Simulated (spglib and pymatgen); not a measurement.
```cif
data_C2Ga2Nb4
_chemical_formula_sum 'Nb4 Ga2 C2'
_space_group_name_H-M_alt 'P63/mmc'
_space_group_IT_number 194
_space_group_name_Hall '-P 6c 2c'
_cell_length_a 3.14975
_cell_length_b 3.14975
_cell_length_c 13.59696
_cell_angle_alpha 90.000
_cell_angle_beta 90.000
_cell_angle_gamma 120.000
loop_
_atom_site_label
_atom_site_type_symbol
_atom_site_symmetry_multiplicity
_atom_site_Wyckoff_symbol
_atom_site_fract_x
_atom_site_fract_y
_atom_site_fract_z
_atom_site_occupancy
Nb1 Nb 4 f 0.33333 0.66667 0.09058 1
Ga1 Ga 2 d 0.66667 0.33333 0.25000 1
C1 C 2 a 0.00000 0.00000 0.00000 1
```

Q: How many optical modes are there at Γ, of which symmetry, and which show in IR and Raman spectra?

A: Point group 6/mmm, 8 atoms in the primitive cell, 24 modes. Γ = A1g + 2B1g + E1g + 2E2g + 3A2u + 2B2u + 3E1u + 2E2u. Acoustic: A2u + E1u. IR active: 2A2u + 2E1u. Raman active: A1g + E1g + 2E2g. Silent: 2B1g + 2B2u + 2E2u. (Labels as in phonopy's character tables, standard setting.)

Coordinates from mp-1079546 of the Materials Project (computed, not measured). By spglib and pymatgen, symprec 0.01 Å.
